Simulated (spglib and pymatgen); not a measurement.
Total pair distribution g(r) of the ideal crystal, all pairs weighted alike, broadened by a Gaussian of σ = 0.08 Å:

(r (Å), g(r)): (2.2, 0.00); (2.3, 0.05); (2.4, 0.56); (2.5, 2.32); (2.6, 3.29); (2.7, 1.60); (2.8, 0.42); (2.9, 0.05); (3.0, 0.14); (3.1, 0.65); (3.2, 0.66); (3.3, 0.14); (3.4, 0.02); (3.5, 0.49); (3.6, 3.20); (3.7, 5.63); (3.8, 3.18); (3.9, 1.53); (4.0, 1.00); (4.1, 0.22); (4.2, 0.01); (4.3, 0.01); (4.4, 0.19); (4.5, 1.08); (4.6, 1.37); (4.7, 0.42); (4.8, 0.22); (4.9, 0.33); (5.0, 0.71); (5.1, 1.02); (5.2, 1.11); (5.3, 0.67); (5.4, 0.18); (5.5, 0.19); (5.6, 0.56); (5.7, 1.60); (5.8, 2.46); (5.9, 1.81); (6.0, 0.68)

Problem. Pick the candidate that matches the pair distribution.
A. SrTcN3, Cmcm (No. 63), a = 4.2115 Å, b = 12.6236 Å, c = 5.7690 Å, α = β = γ = 90.00°
B. AlIn2N3, Cmc2₁ (No. 36), a = 10.2962 Å, b = 5.9257 Å, c = 5.5000 Å, α = β = γ = 90.00°
C. Sr19In8N7, Fm-3m (No. 225), a = b = c = 15.6591 Å, α = β = γ = 90.00°
D. Sr(NO3)2, Pa-3 (No. 205), a = b = c = 7.7554 Å, α = β = γ = 90.00°

Solution. C, Sr19In8N7, Fm-3m (No. 225), a = b = c = 15.6591 Å, α = β = γ = 90.00°

Other candidates: Sr(NO3)2, DFT-relaxed, Materials Project mp-4157; SrTcN3, DFT-relaxed, Materials Project mp-989546; AlIn2N3, DFT-relaxed, Materials Project mp-1245824.

Coordinates from mp-641775 of the Materials Project (computed, not measured). By spglib and pymatgen, symprec 0.01 Å.
